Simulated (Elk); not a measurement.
Input and output of a self-consistent single point for LuIn₃ (Pm-3m, 4 atoms in the cell) (Elk).

Method of the run: PBEsol, all-electron FP-LAPW, Elk's shipped species files, default APW+lo basis (Elk).

```
CELL_PARAMETERS angstrom
      4.57392     0.00000     0.00000
      0.00000     4.57392     0.00000
      0.00000     0.00000     4.57392
ATOMIC_POSITIONS crystal
  Lu 0.00000 0.00000 0.00000
  In 0.50000 0.00000 0.50000
  In 0.00000 0.50000 0.50000
  In 0.50000 0.50000 0.00000
```

Reference input (self-consistent single point, DFT, PBEsol, all-electron FP-LAPW, Elk's shipped species files, default APW+lo basis): xctype = 22; swidth = 0.00183747 Ha; ngridk = 6 6 6; maxscl = 100. This run's input differs from it in these lines:

```diff
@@ -32,3 +32,3 @@
 ngridk
-  6 6 6
+  7 7 7
```

The program printed (abridged):

```
│ Self-consistent loop started │
│ Loop number : 1 │
 total energy                :     -32215.5551721
│ Loop number : 2 │
 total energy                :     -32216.0359489
RMS change in Kohn-Sham potential (target) :   0.1064853307     (  0.1000000000E-05)
Absolute change in total energy (target)   :   0.4807768459     (  0.1000000000E-03)
│ Loop number : 3 │
 total energy                :     -32216.4868493
RMS change in Kohn-Sham potential (target) :   0.1023237665     (  0.1000000000E-05)
Absolute change in total energy (target)   :   0.5710946177     (  0.1000000000E-03)
│ Loop number : 4 │
   [... lines left out ...]
Absolute change in total energy (target)   :   0.8711576156E-03 (  0.1000000000E-03)
│ Loop number : 13 │
 total energy                :     -32218.7039503
RMS change in Kohn-Sham potential (target) :   0.1368818231E-05 (  0.1000000000E-05)
Absolute change in total energy (target)   :   0.3386742392E-03 (  0.1000000000E-03)
│ Loop number : 14 │
 total energy                :     -32218.7040813
RMS change in Kohn-Sham potential (target) :   0.3535699379E-06 (  0.1000000000E-05)
Absolute change in total energy (target)   :   0.4634754441E-04 (  0.1000000000E-03)
Convergence targets achieved

│ Loop number : 15 │

Energies :
 Fermi                       :     0.251067033041
 total energy                :     -32218.7040553

Density of states at Fermi energy :    46.56568567
 (states/Hartree/unit cell)

Estimated indirect band gap :   0.3132192450E-02
 from k-point      5 to k-point     16
Estimated direct band gap   :   0.2897834883E-01
 at k-point      8

Charges :
 core                        :    136.0000000
 valence                     :    82.00000000
 interstitial                :    6.592581003
 muffin-tins (core leakage)
  species :    1 (Lu)
   atom    1                 :    69.19954350     (  0.6390041634E-06)
  species :    2 (In)
   atom    1                 :    47.40262516     (  0.1315843484E-03)
   atom    2                 :    47.40262516     (  0.1315843484E-03)
   atom    3                 :    47.40262516     (  0.1315843484E-03)
 total in muffin-tins        :    211.4074190
 total calculated charge     :    217.9907795
 total charge                :    218.0000000
 error                       :   0.9220466159E-02

│ Self-consistent loop stopped │
```

The run converged in 15 iterations. The count includes the last loop, which Elk runs after its targets are met. Against the reference run the free energy goes up by 10.7 meV/atom.

The starting cell comes from a database of computed structures (which also holds hypothetical and non-ambient phases and stackings), without a prior relaxation at this level. Spin-orbit coupling is off. Values depend on the basis (sphere radii, cutoffs, local orbitals), which need not be converged. The log's line on a gap gives a spacing of levels on this mesh, which the program prints for metals too.
